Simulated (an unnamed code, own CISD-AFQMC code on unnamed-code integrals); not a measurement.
H4BN, SMILES `BN` (lower singlet) (charge 0, multiplicity 1). This singlet lies 4.53 eV below the relaxed triplet at the level composite: frozen-core CCSD(T) with HF/cc-pVQZ and the correlation energy extrapolated as X^-3 from cc-pVTZ and cc-pVQZ, plus CCSDT(Q) minus CCSD(T) in cc-pVDZ // B3LYP-D3(BJ)/def2-TZVP (unnamed code).

Cartesian coordinates (Å):
SMILES: NB
```xyz
6

B      0.6850     0.0139    -0.0022
N     -0.7024    -0.0143     0.0023
H      1.2424     1.0436    -0.2302
H      1.2854    -0.9921     0.2219
H     -1.2379    -0.8468     0.1864
H     -1.2725     0.7957    -0.1782
```
Charge 0, spin multiplicity 1.

Frozen-core correlation energies in cc-pVDZ at a geometry from B3LYP-D3(BJ)/def2-TZVP, on an HF energy of -81.49921 Ha (<S^2> = 0.00). Wave-function levels are from the unnamed code, the walk from an own CISD-AFQMC code on the unnamed code integrals (time step 0.005/Ha, trial state from CCSD amplitudes, largest double 0.06).

```csv
level,correlation energy (mHa)
MP2,-264.9
CCSD,-293.0
CCSD(T),-300.2
CCSDT(Q),-301.3
```

### Question
What correlation energy does phaseless AFQMC give, and where does it lie among these levels?

### Answer
-301.4 ± 0.3 mHa (one standard error). AFQMC minus each level: MP2 -36.6 mHa, CCSD -8.5 mHa, CCSD(T) -1.2 mHa, CCSDT(Q) -0.1 mHa.
